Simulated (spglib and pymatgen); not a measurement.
TaOs3: one structure

An unreduced description of a crystal follows.

```cif
data_Os6Ta2
_chemical_formula_sum 'Os6 Ta2'
_space_group_name_H-M_alt 'P 1'
_space_group_IT_number 1
_cell_length_a 5.58131
_cell_length_b 5.58131
_cell_length_c 10.64038
_cell_angle_alpha 90.000
_cell_angle_beta 38.112
_cell_angle_gamma 120.000
loop_
_space_group_symop_operation_xyz
  'x, y, z'
loop_
_atom_site_label
_atom_site_type_symbol
_atom_site_fract_x
_atom_site_fract_y
_atom_site_fract_z
_atom_site_occupancy
Os1 Os 0.68429 0.95235 0.29375 1
Os2 Os 0.35352 0.79080 0.79375 1
Os3 Os 0.18814 0.45619 0.29375 1
Os4 Os 0.35352 0.28696 0.79375 1
Os5 Os 0.68429 0.45619 0.29375 1
Os6 Os 0.84968 0.28696 0.79375 1
Ta1 Ta 0.85224 0.78824 0.79375 1
Ta2 Ta 0.18558 0.95491 0.29375 1
```

What is the symmetry of this crystal? Give space group, standard cell and sites.

Hexagonal, point group 6/mmm, Pearson symbol hP8; the primitive cell holds 8 atoms. Sites, in one of the equivalent choices of origin:

Space group P6₃/mmc (No. 194); a = b = 5.5813 Å, c = 4.4458 Å, α = β = 90.00°, γ = 120.00°

```
atom  site  symmetry       x       y       z
----  ----  --------  ------  ------  ------
Ta      2d      -6m2  0.6667  0.3333  0.2500
Os      6h       mm2  0.1654  0.3308  0.2500
```

Structure: Materials Project mp-1187248, relaxed with DFT. (spglib and pymatgen; tolerance 0.01 Å.)
